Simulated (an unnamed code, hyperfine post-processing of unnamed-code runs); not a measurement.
# Li2CuP4O12: working out a paramagnetic 31P shift

A spin-polarised calculation (DFT, r2SCAN, plane-wave PAW, default files (PAW set soft_2), collinear spin, scalar-relativistic; the unnamed code) with all Cu moments parallel (S = 0.5 each) puts a spin density ρ↑ − ρ↓ of 0.01937 e/Å³, counted along the moments, at one P nucleus (1 Cu through links of 130° (1)). Take g = 2, spin-only moments and Θ = 0 K (a pure Curie law); γ/2π of 31P is 17.2515 MHz/T.

**Task.** Find the contact field, the hyperfine constant and the contact shift at 320 K and 400 K, supposing that the crystal is a paramagnet with these local moments at both.

1. A spin density ρ_s carries a moment density μB ρ_s, and the contact field is B_c = (2μ₀/3) μB ρ_s. For 1 e/Å³ that is 7.769 T, so B_c = 0.1505 T.

2. With H = A S·I summed over the ions, A = γB_c/(2πS) = 17.2515 × 0.1505 / 0.5 = 5.19 MHz.

3. In a field B0 the paramagnet reaches only a fraction of saturation, M/M_sat = g μB (S + 1) B0 / [3 k_B (T − Θ)]. At 320 K this is 2.0991e-03 per tesla, or 0.493 % at 2.35 T.

4. The shift is that fraction of B_c over B0, so B0 drops out: δ = 0.1505 × 2.0991e-03 × 10⁶ = 316 ppm at 320 K.

5. At 400 K it scales by (320 − Θ)/(400 − Θ) = 0.800, to 253 ppm.

6. The sign says that the spin at the nucleus is parallel to the Cu moments, as where half-filled orbitals delocalise onto the site. Over this level and the 2 others of the session's ladder with the same moment and an open gap (any hybrids aside), the field runs from 0.143 to 0.181 T. Orbital and pseudocontact parts are not included.

Wall times in the study that this comes from, which may hold more runs than are used here (unnamed code, Li2CuP4O12, 19 atoms), all on 4 threads of Intel Xeon 6975P-C (Granite Rapids), shared host:

| run | level | k-mesh | cutoff | runs | wall time |
| --- | --- | --- | --- | --- | --- |
| relaxation of atoms and fields at the nuclei | r2SCAN, spin-polarised | 4×3×3 | 500 eV | 1 | 2.3 min |
| SCF and fields at the nuclei | r2SCAN, spin-polarised | 5×4×3 | 500 eV | 1 | 34 s |
| SCF and fields at the nuclei | PBEsol+U, spin-polarised | 5×4×3 | 420 eV | 2 | 20 s each |
| SCF and fields at the nuclei (altered settings) | r2SCAN, spin-polarised | 5×4×3 | 500 eV | 1 | 41 s |

[Hosts, paths, dates, database ids (printed as entryN), source tags and the programs' standing remarks are cut or masked in the printed files.]
